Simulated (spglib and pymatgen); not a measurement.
## AlSiP3 in Pnma

Space group Pnma (No. 62); a = 5.8996 Å, b = 9.9065 Å, c = 6.1425 Å, α = 90.00°, β = 90.00°, γ = 90.00°

```json
[
 {"atom": "Al", "site": "4a", "symmetry": "-1", "x": "0.0000", "y": "0.0000", "z": "0.0000"},
 {"atom": "Si", "site": "4c", "symmetry": ".m.", "x": "0.0004", "y": "0.7500", "z": "0.4367"},
 {"atom": "P", "site": "4c", "symmetry": ".m.", "x": "0.1127", "y": "0.7500", "z": "0.0861"},
 {"atom": "P", "site": "8d", "symmetry": "1", "x": "0.3896", "y": "0.0584", "z": "0.1075"}
]
```

Question: What layers does a cut along (010) meet, and what is the surface unit cell?

Answer: Surface mesh 5.900 Å × 6.143 Å, angle 90.0°, area 36.24 Å². The stacking repeats (up to a lateral shift) every 9.906 Å. Layers (atoms within 0.1 Å grouped), per mesh:

```json
[
 {"layer": "1", "height (Å)": "0.00", "atoms": "P2", "gap to next (Å)": "0.58"},
 {"layer": "2", "height (Å)": "0.58", "atoms": "Al2", "gap to next (Å)": "0.58"},
 {"layer": "3", "height (Å)": "1.16", "atoms": "P2", "gap to next (Å)": "1.90"},
 {"layer": "4", "height (Å)": "3.06", "atoms": "P2 Si2", "gap to next (Å)": "1.90"},
 {"layer": "5", "height (Å)": "4.95", "atoms": "P2", "gap to next (Å)": "0.58"},
 {"layer": "6", "height (Å)": "5.53", "atoms": "Al2", "gap to next (Å)": "0.58"},
 {"layer": "7", "height (Å)": "6.11", "atoms": "P2", "gap to next (Å)": "1.90"},
 {"layer": "8", "height (Å)": "8.01", "atoms": "P2 Si2", "gap to next (Å)": "1.90"}
]
```

Structure: Materials Project mp-5168, relaxed with DFT. Analysis: spglib and pymatgen, 0.01 Å.
